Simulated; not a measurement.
Someone meant to run HF/def2-TZVP on HKO (SMILES [OH][K]), singlet, at a GFN2-xTB geometry (such geometries of metal compounds can be far from the true shape).

The input:
Input for the program:
```yaml
crystal:
  periodic: [false, false, false]
  atoms:
    - {symbol: K, position_ang: [-0.51599211, -0.25332463, -0.43505305]}
    - {symbol: O, position_ang: [1.04778559, 0.44431587, 0.88093051]}
    - {symbol: H, position_ang: [1.42156540, 1.25864102, 1.21856393]}
basis:
  gaussian:
    orbitals: "cc-pVDZ"
hamiltonian:
  xc: hf
```

The log (banner, timings and long lists left out):

```
Functional definition: HF
Error: cc-pvdz.bse: the basis set cc-pVDZ has no functions for K
```

Question: Find the mistake and give the fix.

Answer: cc-pVDZ has no functions for one of the elements. The program stops before any SCF cycle: `Error: cc-pvdz.bse: the basis set cc-pVDZ has no functions for K`. Mend: use a set that covers all elements, such as def2-TZVP.
Input for the program:
```diff
   gaussian:
-    orbitals: "cc-pVDZ"
+    orbitals: def2-TZVP
 hamiltonian:
```
The mended run converges to -674.63118 Eh.
